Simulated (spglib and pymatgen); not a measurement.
# K2RbPdF5 structure problem

Space group P4/mbm (No. 127); a = b = 7.353 Å, c = 6.359 Å, α = β = γ = 90.00°

```csv
atom,site,symmetry,x,y,z
K,4h,m.2m,0.1765,0.3235,0.5000
Rb,2a,4/m..,0.0000,0.0000,0.0000
Pd,2d,m.mm,0.0000,0.5000,0.0000
F,8k,..m,0.3652,0.1348,0.2218
F,2b,4/m..,0.5000,0.5000,0.5000
```

List the strongest reflections for Cu Kα radiation (λ = 1.54184 Å).

Simulated powder pattern, Cu Kα, λ = 1.54184 Å (kinematic, ideal powder, no thermal factors, no anomalous dispersion; the 30 strongest lines at most, above 1 %, up to 2θ = 90°):

| 2θ (°) | d (Å) | I/Imax (%) | hkl |
|---|---|---|---|
| 13.93 | 6.359 | 28 | (001) |
| 17.05 | 5.199 | 11 | (110) |
| 24.21 | 3.676 | 35 | (200) |
| 28.03 | 3.183 | 100 | (201) |
| 28.07 | 3.179 | 25 | (002) |
| 30.61 | 2.921 | 15 | (211) |
| 34.50 | 2.600 | 35 | (220) |
| 37.37 | 2.406 | 20 | (221) |
| 37.39 | 2.405 | 28 | (202) |
| 38.73 | 2.325 | 4.5 | (310) |
| 39.42 | 2.286 | 19 | (212) |
| 41.34 | 2.184 | 6.6 | (311) |
| 45.05 | 2.013 | 31 | (222) |
| 49.65 | 1.836 | 21 | (203) |
| 51.77 | 1.766 | 12 | (401) |
| 55.92 | 1.644 | 15 | (420) |
| 55.98 | 1.643 | 6.1 | (223) |
| 57.93 | 1.592 | 14 | (421) |
| 57.95 | 1.591 | 16 | (402) |
| 58.02 | 1.590 | 7.0 | (004) |
| 63.72 | 1.460 | 17 | (422) |
| 63.79 | 1.459 | 4.7 | (204) |
| 67.44 | 1.389 | 8.1 | (403) |
| 69.28 | 1.356 | 8.0 | (224) |
| 72.75 | 1.300 | 4.6 | (440) |
| 72.80 | 1.299 | 6.5 | (423) |
| 79.80 | 1.202 | 4.5 | (205) |
| 84.77 | 1.144 | 8.1 | (621) |
| 84.78 | 1.143 | 5.4 | (602) |
| 84.84 | 1.143 | 8.4 | (424) |

The structure is the DFT-relaxed one (GGA, GGA+U or r2SCAN) of Materials Project entry mp-14334. Worked out with spglib and pymatgen to 0.01 Å.
